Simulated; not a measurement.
System: MoF2 (charge 0, quintet). The spin state was set by rule; other spins were not relaxed. 
Structure (B3LYP-D3(BJ)/def2-TZVP minimum search):
```
Mo
F 1 1.8819
F 1 1.8819 2 135.42
```
Charge 0, spin multiplicity 5.

Quantity: vertical electron affinity (to the quartet state of charge -1; a negative value means that the extra electron is unbound and the number depends on the basis; each state is the SCF solution reached for its spin; the UHF <S^2> is 4.31 for the quartet (pure: 3.75); for the quartet T1 is 0.059), in eV. Correlated levels leave the core frozen unless marked. UHF or UKS for open shells. Spin-orbit coupling is left out. The frozen core is the preceding noble-gas configuration, with the filled d and f shells of earlier blocks. Past Kr the def2 sets carry scalar-relativistic core potentials. Anions need diffuse functions: def2-D sets add few. Basis-set limits of correlation are two-point, X^-3; Hartree-Fock from the larger set. [CCSD(T)-MP2]/basis is that difference in the basis named.

```
level                                                          program  vertical electron affinity (eV)
-------------------------------------------------------------  -------  -------------------------------
HF/def2-TZVPPD                                                 unnamed                            -0.04
HF/def2-QZVPPD                                                 unnamed                             0.03
SVWN5/def2-TZVPD                                               unnamed                             1.25
PBE/def2-TZVPD                                                 unnamed                             0.91
r2SCAN/def2-TZVPD                                              unnamed                             0.71
B3LYP/def2-TZVPD                                               unnamed                             1.12
BHLYP/def2-TZVPD                                               unnamed                             0.90
CAM-B3LYP/def2-TZVPD                                           unnamed                             1.07
wB97M-V/def2-TZVPD                                             unnamed                             1.05
wB97X-V/def2-TZVPD                                             unnamed                             0.97
wB97X/def2-TZVPD                                               unnamed                             1.37
MP2/def2-SVPD                                                  unnamed                             0.41
RI-MP2/CBS(def2-TZVPPD,def2-QZVPPD)                            unnamed                             0.50
SCS-MP2/def2-SVPD                                              unnamed                             0.48
SCS-MP2/def2-TZVPPD                                            unnamed                             0.55
CCSD/def2-SVPD                                                 unnamed                             0.75
CCSD/def2-TZVPPD                                               unnamed                             0.79
CCSD(T)/def2-TZVPPD                                            unnamed                             0.88
RI-MP2/CBS(def2-TZVPPD,def2-QZVPPD)+[CCSD(T)-MP2]/def2-SVPD    unnamed                             0.91
RI-MP2/CBS(def2-TZVPPD,def2-QZVPPD)+[CCSD(T)-MP2]/def2-TZVPPD  unnamed                             0.92
```
